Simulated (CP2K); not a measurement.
Worked example: self-consistent single point of Bi (R-3m, 2 atoms in the cell) in CP2K.

Method: LDA (Pade form), GPW, TZVP-MOLOPT-SR-GTH basis, GTH-PADE potentials (GTH_POTENTIALS) (CP2K 2026.2).

```
Bi
1.0
    4.67250     0.00000     0.00000
    2.52572     3.93103     0.00000
    2.52572     1.37932     3.68109
Bi
2
Direct
  0.23400   0.23400   0.23400
  0.76600   0.76600   0.76600
```

Reference input (self-consistent single point, DFT LDA (Pade form), GPW, TZVP-MOLOPT-SR-GTH basis, GTH-PADE potentials (GTH_POTENTIALS)): CUTOFF = 400 Ry; REL_CUTOFF = 50 Ry; SMEAR/METHOD = GAUSSIAN; SIGMA = 0.05 eV; KPOINTS/SCHEME = MONKHORST-PACK 6 6 6; GAMMA_CENTERED = T; XC_FUNCTIONAL = PADE; Bi/BASIS_SET = TZVP-MOLOPT-SR-GTH; Bi/POTENTIAL = GTH-PADE-q5; METHOD = GPW; EPS_DEFAULT = 1e-10; NGRIDS = 4. This run's input differs from it in these lines:

```diff
@@ -36,3 +36,3 @@
         METHOD GAUSSIAN
-        SIGMA [eV] 0.05
+        SIGMA [eV] 0.03
       &END SMEAR
@@ -40,4 +40,3 @@
     &KPOINTS
-      SCHEME MONKHORST-PACK 6 6 6
-      GAMMA_CENTERED T
+      SCHEME MONKHORST-PACK 7 7 7
     &END KPOINTS
```

The program printed (abridged):

```
 SCF WAVEFUNCTION OPTIMIZATION

  Step     Update method      Time    Convergence         Total energy    Change
     1 NoMix/Diag. 0.30E+00      -     0.73890647       -11.2817804318 -1.13E+01
     2 Broy./Diag. 0.30E+00      -     0.01958136       -11.3196050871 -3.78E-02
     3 Broy./Diag. 0.30E+00      -     0.06708831       -11.2514391415  6.82E-02
     4 Broy./Diag. 0.30E+00      -     0.00172102       -11.2402474983  1.12E-02
     5 Broy./Diag. 0.30E+00      -     0.00367476       -11.2343234194  5.92E-03
     6 Broy./Diag. 0.30E+00      -     0.00023708       -11.2337999017  5.24E-04
   [... 2 lines left out ...]
     9 Broy./Diag. 0.30E+00      -     0.00003823       -11.2337640883 -1.46E-05
    10 Broy./Diag. 0.30E+00      -     0.00000346       -11.2337632684  8.20E-07
    11 Broy./Diag. 0.30E+00      -     0.00000215       -11.2337624980  7.70E-07
    12 Broy./Diag. 0.30E+00      -     0.00000021       -11.2337622141  2.84E-07
  *** SCF run converged in    12 steps ***

  Overlap energy of the core charge distribution:               0.00000000030450
  Self energy of the core charge distribution:                -23.31361915486596
  Core Hamiltonian energy:                                      4.53314331323982
  Hartree energy:                                              10.25544586371742
  Exchange-correlation energy:                                 -2.70873223651047
  Smearing free energy correction:                             -0.00000000000003
  Fermi energy:                                                 0.15350691545938

  Total energy:                                               -11.23376221411473
  Total energy (extrapolated to sigma->0):                    -11.23376221411472

                     Mulliken Population Analysis

   [... lines left out ...]

 STRESS| Analytical stress tensor [bar]
 STRESS|                        x                   y                   z
 STRESS|      x        8.12493234769E+02  -8.85624819758E+02  -6.13888451208E+02
 STRESS|      y       -8.85624819758E+02   1.94998662801E+03  -3.34901991492E+02
 STRESS|      z       -6.13888451208E+02  -3.34901991492E+02   2.20114659071E+03
 STRESS| 1/3 Trace                                             1.65454215116E+03
```

The run converged in 12 iterations. Against the reference run the free energy is nearly the same (within 1 meV/atom), the pressure hardly changes (0.22 to 0.17 GPa) and the largest force goes from 0.011 to 0.074 eV/Å.

The starting cell has typed, rounded lattice constants, without a prior relaxation at this level. Its lattice was rescaled by a random factor within 2.5 % of one. Values carry the incompleteness of an atom-centred basis.
